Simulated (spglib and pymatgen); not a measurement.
```cif
data_C4I4La4
_chemical_formula_sum 'La4 C4 I4'
_space_group_name_H-M_alt 'C2/m'
_space_group_IT_number 12
_space_group_name_Hall '-C 2y'
_cell_length_a 7.64043
_cell_length_b 4.20283
_cell_length_c 10.85700
_cell_angle_alpha 90.000
_cell_angle_beta 93.575
_cell_angle_gamma 90.000
loop_
_atom_site_label
_atom_site_type_symbol
_atom_site_symmetry_multiplicity
_atom_site_Wyckoff_symbol
_atom_site_fract_x
_atom_site_fract_y
_atom_site_fract_z
_atom_site_occupancy
La1 La 4 i 0.14395 0.00000 0.13903 1
C1 C 4 i 0.42659 0.00000 0.02948 1
I1 I 4 i 0.17559 0.00000 0.65906 1
```

Problem. List the strongest reflections for Co Kα radiation (λ = 1.79026 Å).

Solution. Simulated powder pattern, Co Kα, λ = 1.79026 Å (kinematic, ideal powder, no thermal factors, no anomalous dispersion; the 30 strongest lines at most, above 1 %, up to 2θ = 90°):

| 2θ (°) | I/Imax (%) | hkl |
|---|---|---|
| 9.48 | 16 | (001) |
| 19.02 | 14 | (002) |
| 27.16 | 14 | (200) |
| 28.15 | 43 | (110) |
| 32.34 | 62 | (-2 0 2) |
| 33.70 | 42 | (-1 1 2) |
| 34.36 | 24 | (202) |
| 34.69 | 100 | (112) |
| 38.59 | 23 | (004) |
| 47.70 | 36 | (-1 1 4) |
| 48.60 | 37 | (310) |
| 49.30 | 13 | (204) |
| 50.42 | 20 | (020) |
| 51.60 | 6.1 | (-3 1 2) |
| 60.98 | 6.6 | (402) |
| 61.19 | 20 | (-2 2 2) |
| 61.84 | 11 | (-3 1 4) |
| 62.44 | 8.9 | (222) |
| 64.69 | 7.0 | (-2 0 6) |
| 65.25 | 10 | (024) |
| 65.55 | 9.2 | (314) |
| 67.70 | 6.6 | (-4 0 4) |
| 67.92 | 10 | (116) |
| 73.19 | 7.9 | (224) |
| 77.68 | 7.4 | (-3 1 6) |
| 79.05 | 8.3 | (-5 1 2) |
| 84.46 | 8.2 | (132) |
| 86.30 | 6.7 | (-2 2 6) |
| 88.42 | 6.7 | (-1 1 8) |
| 89.05 | 6.9 | (-4 2 4) |

Structure: Materials Project mp-1206182, relaxed with DFT. By spglib and pymatgen, symprec 0.01 Å.
